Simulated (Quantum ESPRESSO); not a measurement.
```
CELL_PARAMETERS angstrom
      4.87850     0.00000     0.00000
     -2.43925     4.22490     0.00000
      0.00000     0.00000     5.45107
ATOMIC_POSITIONS crystal
  Sr 0.00000 0.00000 0.00000
  As 0.33333 0.66667 0.50000
  As 0.66667 0.33333 0.50000
  O  0.00000 0.61645 0.69060
  O  0.00000 0.38355 0.30940
  O  0.38355 0.38355 0.69060
  O  0.61645 0.61645 0.30940
  O  0.61645 0.00000 0.69060
  O  0.38355 0.00000 0.30940
```
The cell comes from the Materials Project (a computed structure). It is Sr(AsO3)2 in P-31m; whether this form has been observed was not checked. Stability against distortions was not tested. Forces on the atoms reach 0.48 eV/Å at this level.

A lattice sum over point charges, one formal value an element (Sr +2, As +5, O -2), with no Sternheimer factor, costs far less than a self-consistent run. Taken along the main axis of each site's self-consistent tensor, it gives:

| site | V along that axis, point charges (a.u.) |
|---|---|
| Sr (atom 1) | 0.000 |
| As (atoms 2, 3) | -0.055 |

Problem. How do the values of the PAW reconstruction of the field gradient on a scalar-relativistic PBE ground state (a modified build of Quantum ESPRESSO, JTH datasets) compare?

Solution. 
```csv
site,"Vzz, PAW (a.u.)",PAW over point charges
Sr,-0.785,–
As,0.111,-2.0
```
Along that axis the sign differs on As.  Cores are frozen. Against all-electron runs on small test molecules, this scheme's |Vzz| missed by −8 % on As, −2 to +6 % on O. Sr had no test against all-electron runs. Where η passes 0.9 the sign of Vzz means little.
